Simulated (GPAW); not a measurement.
Worked example: self-consistent single point of AlB2 (P6/mmm, 3 atoms in the cell) in GPAW.

Method: PBE, GPAW PAW datasets PBE (gpaw-data 1.0.1) (plane waves; GPAW 25.7.0).

The change in words: lattice scaled by 0.98. Reference geometry:
```yaml
crystal:
  lattice:
    - [2.98931, 0.00000, 0.00000]
    - [-1.49465, 2.58881, 0.00000]
    - [0.00000, 0.00000, 3.26026]
  atoms:
    - { symbol: Al, position: [0.00000, 0.00000, 0.00000] }
    - { symbol: B, position: [0.66667, 0.33333, 0.50000] }
    - { symbol: B, position: [0.33333, 0.66667, 0.50000] }
```

Reference input (self-consistent single point, DFT PBE, plane waves, GPAW PAW datasets PBE (gpaw-data 1.0.1)): mode = pw; ecut = 950 eV; xc = PBE; kpts = 17 17 13; mesh shift (steps) = 0 0 0; occupations.name = fermi-dirac; occupations.width = 0.05 eV; nbands = -11; convergence.forces = 0.001 eV/Å; symmetry.symmorphic = false; symmetry.tolerance = 0.0005; maxiter = 150. This run's input differs from it in these lines:

```diff
@@ -5,5 +5,5 @@
 atoms = Atoms(['Al', 'B', 'B'],
-              cell=[[2.989306, 0.000000, 0.000000],
-                    [-1.494653, 2.588815, 0.000000],
-                    [0.000000, 0.000000, 3.260256]],
+              cell=[[2.929520, 0.000000, 0.000000],
+                    [-1.464760, 2.537039, 0.000000],
+                    [0.000000, 0.000000, 3.195051]],
               scaled_positions=[[0.000000, 0.000000, 0.000000],
```

Log, with long lists cut:

```
     iter     time        total  log10-change:
                         energy   eigst   dens  force
iter:   1 --:--:--   -18.607162
iter:   2 --:--:--   -18.330127   -2.02  -0.69
iter:   3 --:--:--   -17.142847   -1.43  -0.73
iter:   4 --:--:--   -17.146653   -3.71  -1.40
iter:   5 --:--:--   -17.162140   -2.93  -1.46
iter:   6 --:--:--   -17.161964   -4.64  -2.33
iter:   7 --:--:--   -17.162011c  -4.74  -2.38
iter:   8 --:--:--   -17.161993c  -5.71  -2.86
iter:   9 --:--:--   -17.161992c  -7.80c -3.48
iter:  10 --:--:--   -17.161993c  -7.66c -3.41
iter:  11 --:--:--   -17.161993c  -7.97c -4.03c
iter:  12 --:--:--   -17.161993c  -9.82c -4.77c -17.03c
Converged after 12 iterations.

Dipole moment: (0.000000, -0.000000, 0.000000) |e|*Ang

Energy contributions relative to reference atoms: (reference = -7942.402399)

Kinetic:        +22.713462
Potential:      -14.554120
External:        +0.000000
XC:             -25.317380
Entropy (-ST):   -0.002659
Local:           -0.002626
SIC:             +0.000000
--------------------------
Free energy:    -17.163323
Extrapolated:   -17.161993

Showing only first 2 kpts
 Kpt  Band  Eigenvalues  Occupancy
  0     2     10.14876    2.00000
  0     3     10.14883    2.00000
  0     4     11.20030    2.00000
  0     5     15.42553    0.00000

  1     2     10.18462    2.00000
  1     3     10.18469    2.00000
  1     4     11.94118    0.51152
  1     5     15.47170    0.00000

Fermi level: 11.88777

No gap
No difference between direct/indirect transitions
Energy (eV): -17.161993

Forces in eV/Ang:
  0 Al    0.00000   -0.00000    0.00000
  1 B    -0.00000    0.00000    0.00000
  2 B    -0.00000    0.00000    0.00000

Stress tensor:
    -0.131542    -0.000000     0.000000
    -0.000000    -0.131542     0.000000
     0.000000     0.000000    -0.081599
Stress (GPa, Voigt): [-21.0754 -21.0754 -13.0736   0.       0.      -0.    ]
```

The run converged in 12 iterations. GPAW prints stress with tension positive. Against the reference run the free energy rises by 34.5 meV/atom.

At such cutoffs GPAW's stress carries a finite-basis (Pulay) error, which enters relaxed cells too; its log prints stress with tension positive.

The starting cell comes from a database of computed structures (which also holds hypothetical and non-ambient phases and stackings), without a prior relaxation at this level. Its lattice was rescaled by a random factor within 2.5 % of one. For this run, on top of that: lattice scaled by 0.98.

Cost on one core of a shared machine: roughly 90 s.
